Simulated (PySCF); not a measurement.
Gas-phase reaction: 2 Si₂H₅ + 2 SiH₄ → 3 Si₂H₆

Method: PySCF energies plus ideal-gas RRHO corrections (1 bar). † marks an energy on the PBE0/def2-TZVP geometry and frequencies; other levels use their own. MP2 freezes the core. 6-31G* has spherical d functions here. Open shells (unrestricted): Si₂H₅ (multiplicity 2); the rest are closed-shell singlets. B3LYP is the form with VWN-RPA correlation. Si₂H₅: computed as isolated molecules; such fragments, hydroxides, amides, oligomers or adducts are transient or little studied in the gas. MP2 isn't extrapolated to the basis-set limit; its ΔH°(298 K) is -271.4 kJ in def2-SVP and -287.8 kJ in def2-TZVPP. The harmonic model lacks anharmonicity and excited electronic states, which grow with temperature; levels with a mode under 35 cm⁻¹ are left out. Internal rotation in Si₂H₅, Si₂H₆ is treated as a harmonic vibration of one conformer, which makes the entropy rough.

| level | ΔE electronic, kJ | ΔH°(298 K), kJ | ΔS°(298 K), J/K | ΔG°(1000 K), kJ |
|---|---|---|---|---|
| B3LYP/6-31G* | -284 | -274 | -172 | -106 |
| BLYP/def2-TZVP† | -272 | -263 | -171 | -96 |
| HF/6-31G* | -219 | -209 | -174 | -39 |
| HF/def2-TZVP† | -216 | -207 | -171 | -40 |
| MP2/def2-TZVPP† | -297 | -288 | -171 | -121 |
| PBE/def2-SVP | -292 | -282 | -171 | -116 |
| PBE0/def2-QZVP† | -291 | -282 | -171 | -115 |
| PBE0/def2-SVP† | -292 | -283 | -171 | -116 |
| ωB97X-V/def2-TZVP† | -315 | -306 | -171 | -139 |
ΔH° is lowest at ωB97X-V/def2-TZVP† and highest at HF/def2-TZVP†. No reference value is set beside these.
